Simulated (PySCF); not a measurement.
Gas-phase reaction: 2 Au + Cl₂ ⇌ 2 AuCl

Method: PySCF energies plus ideal-gas RRHO corrections (1 bar). † marks an energy on the PBE0/def2-TZVP geometry and frequencies. CCSD(T) freezes the core. Open shells (unrestricted): Au (multiplicity 2); the rest are closed-shell singlets. B3LYP is the form with VWN-RPA correlation. Au: scalar-relativistic def2 core potential, no spin-orbit coupling. CCSD(T) isn't extrapolated to the basis-set limit. Warning, large T1 diagnostic: AuCl (CCSD(T)/def2-SVP†).

B3LYP/def2-TZVP† gives ΔH°(298 K) = -282 kJ.

Problem. What do CCSD(T)/def2-SVP†, LDA/def2-TZVP†, r2SCAN/def2-TZVP† give?

Solution. CCSD(T)/def2-SVP†: -294 kJ; LDA/def2-TZVP†: -362 kJ; r2SCAN/def2-TZVP†: -329 kJ. For scale, ΔH°(298 K) is -282 kJ at this level, -311 kJ at ωB97M-V/def2-TZVP†, and runs from -438 to -233 kJ over the 18 levels computed.
